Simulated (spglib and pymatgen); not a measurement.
Space group P2₁/c (No. 14); a = 6.5050 Å, b = 7.0780 Å, c = 8.2829 Å, α = 90.00°, β = 126.49°, γ = 90.00°

| atom | site | symmetry | x | y | z |
|---|---|---|---|---|---|
| La | 4e | 1 | 0.1816 | 0.8404 | 0.2823 |
| P | 4e | 1 | 0.3079 | 0.3365 | 0.1955 |
| O | 4e | 1 | 0.3291 | 0.3927 | 0.0264 |
| O | 4e | 1 | 0.1175 | 0.1694 | 0.1195 |
| O | 4e | 1 | 0.5813 | 0.2853 | 0.3713 |
| O | 4e | 1 | 0.1960 | 0.4928 | 0.2505 |

Decompose the zone-centre vibrations into irreducible representations and say which are IR or Raman active.

Point group 2/m, 24 atoms in the primitive cell, 72 modes. Γ = 18Ag + 18Bg + 18Au + 18Bu. Acoustic: Au + 2Bu. IR active: 17Au + 16Bu. Raman active: 18Ag + 18Bg. Silent: none. (Labels as in phonopy's character tables, standard setting.)

The structure is the DFT-relaxed one (GGA, GGA+U or r2SCAN) of Materials Project entry mp-3962. Worked out with spglib and pymatgen to 0.01 Å.
